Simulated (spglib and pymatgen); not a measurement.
Space group Cmcm (No. 63); a = 7.4627 Å, b = 6.3841 Å, c = 8.7573 Å, α = β = γ = 90.00°

```tsv
atom	site	symmetry	x	y	z
Mn	4c	m2m	0.0000	0.4585	0.2500
Al	8g	..m	0.3165	0.2873	0.2500
Al	8e	2..	0.3268	0.0000	0.0000
Al	8f	m..	0.0000	0.1418	0.1004
```

All Mn atoms are moved by 0.15 Å along [001], the rest is kept.

Q: Give the symmetry of the changed crystal and its independent sites.

A: Orthorhombic, point group mm2 (order 4, from 8), Pearson symbol oS28. Geometry alone; nothing is said of energy. Sites in one of the equivalent settings:

Space group Cmc2₁ (No. 36); a = 7.463 Å, b = 6.384 Å, c = 8.757 Å, α = 90.00°, β = 90.00°, γ = 90.00°

| atom | site | symmetry | x | y | z |
|---|---|---|---|---|---|
| Mn | 4a | m.. | 0.0000 | 0.4585 | 0.2671 |
| Al | 8b | 1 | 0.3165 | 0.2873 | 0.2500 |
| Al | 8b | 1 | 0.3268 | 0.0000 | 0.0000 |
| Al | 4a | m.. | 0.0000 | 0.1418 | 0.1004 |
| Al | 4a | m.. | 0.0000 | 0.1418 | 0.3996 |

Structure: Materials Project mp-173, relaxed with DFT. Worked out with spglib and pymatgen to 0.01 Å.
